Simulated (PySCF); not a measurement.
Gas-phase reaction: CH3CF3 + 2 C3H4 (cyclic) = 3 CH2CHF + C2H2 (acetylene)

Energies from PySCF, thermal terms from the rigid-rotor harmonic-oscillator model, ideal gas at 1 bar. † marks an energy on the PBE0/def2-TZVP geometry and frequencies. MP2 freezes the core. All species are closed-shell singlets. B3LYP is the form with VWN-RPA correlation. MP2 isn't extrapolated to the basis-set limit; its ΔH°(298 K) is 56.3 kJ in def2-SVP and 14.4 kJ in def2-TZVPP. The harmonic model lacks anharmonicity and excited electronic states, which grow with temperature; levels with a mode under 35 cm⁻¹ are left out. Internal rotation in CH3CF3 is treated as a harmonic vibration of one conformer, which makes the entropy rough.

```csv
level,"ΔE electronic, kJ","ΔH°(298 K), kJ","ΔS°(298 K), J/K","ΔG°(1800 K), kJ"
B3LYP/def2-TZVP†,-34,-42,186,-375
MP2/def2-TZVPP†,23,14,186,-319
PBE/def2-TZVP†,17,9,186,-325
PBE0/def2-SVP†,89,80,186,-253
r2SCAN/def2-TZVP†,25,16,186,-317
```
ΔH° is lowest at B3LYP/def2-TZVP† and highest at PBE0/def2-SVP†. No reference value is set beside these.
